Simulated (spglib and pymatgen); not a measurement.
Simulated powder pattern, Cu Kα1, λ = 1.54056 Å (kinematic, ideal powder, no thermal factors, no anomalous dispersion; the 14 strongest lines at most, above 1 %, up to 2θ = 90°):

```csv
2θ (°),I/Imax (%)
19.19,32
19.58,22
20.42,41
26.01,14
26.66,32
27.55,100
33.56,65
34.30,23
34.76,26
37.82,14
46.85,15
49.64,22
53.38,18
54.34,19
```

**Question.** To which candidate does the pattern belong?
A) MoWO6, Cm (No. 8), a = 9.4512 Å, b = 5.4901 Å, c = 5.5339 Å, α = γ = 90.00°, β = 125.56°
B) Y2VO5, C2/c (No. 15), a = 15.3892 Å, b = 6.8894 Å, c = 10.5707 Å, α = γ = 90.00°, β = 122.49°
C) Y2WO6, P2₁2₁2₁ (No. 19), a = 5.2243 Å, b = 9.0600 Å, c = 9.9076 Å, α = β = γ = 90.00°
D) YWN3, P2₁/m (No. 11), a = 5.7156 Å, b = 3.6421 Å, c = 7.9350 Å, α = γ = 90.00°, β = 108.26°

**Answer.** C, Y2WO6, P2₁2₁2₁ (No. 19), a = 5.2243 Å, b = 9.0600 Å, c = 9.9076 Å, α = β = γ = 90.00°

Other candidates: MoWO6, DFT-relaxed, Materials Project mp-1397292; YWN3, DFT-relaxed, Materials Project mp-989645; Y2VO5, DFT-relaxed, Materials Project mp-1201610.

Coordinates from mp-30539 of the Materials Project (computed, not measured). By spglib and pymatgen, symprec 0.01 Å.
